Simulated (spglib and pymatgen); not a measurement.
```cif
data_O12Sb4W2
_chemical_formula_sum 'Sb4 W2 O12'
_space_group_name_H-M_alt 'P21'
_space_group_IT_number 4
_space_group_name_Hall 'P 2yb'
_cell_length_a 5.55752
_cell_length_b 4.97452
_cell_length_c 9.25435
_cell_angle_alpha 90.000
_cell_angle_beta 96.471
_cell_angle_gamma 90.000
loop_
_atom_site_label
_atom_site_type_symbol
_atom_site_symmetry_multiplicity
_atom_site_Wyckoff_symbol
_atom_site_fract_x
_atom_site_fract_y
_atom_site_fract_z
_atom_site_occupancy
Sb1 Sb 2 a 0.38870 0.44930 0.83190 1
Sb2 Sb 2 a 0.11320 0.54970 0.16650 1
W1 W 2 a 0.24400 0.03740 0.49130 1
O1 O 2 a 0.46530 0.27950 0.44200 1
O2 O 2 a 0.03500 0.72540 0.55940 1
O3 O 2 a 0.23620 0.84960 0.31280 1
O4 O 2 a 0.26730 0.14250 0.68880 1
O5 O 2 a 0.38760 0.68620 0.06050 1
O6 O 2 a 0.11000 0.31940 0.93560 1
```

Task: With the formal charges Sb +3, W +6, O -2, give the electrostatic site potentials and the Ewald energy per formula unit.

Result: Ewald energy -423.46 eV per Sb2WO6 (-40858 kJ/mol). Potentials: Sb (2a at 0.389, 0.449, 0.832) -34.39 V, Sb (2a at 0.113, 0.550, 0.166) -34.32 V, W (2a) -56.87 V, O (2a at 0.465, 0.280, 0.442) 32.42 V, O (2a at 0.035, 0.725, 0.559) 32.91 V, O (2a at 0.236, 0.850, 0.313) 26.54 V, O (2a at 0.267, 0.143, 0.689) 26.13 V, O (2a at 0.388, 0.686, 0.060) 15.82 V, O (2a at 0.110, 0.319, 0.936) 15.97 V (zero of potential: the cell average). This is the point-charge term alone, without repulsion, polarisation or covalency.

Coordinates from mp-28918 of the Materials Project (computed, not measured). Worked out with spglib and pymatgen to 0.01 Å.
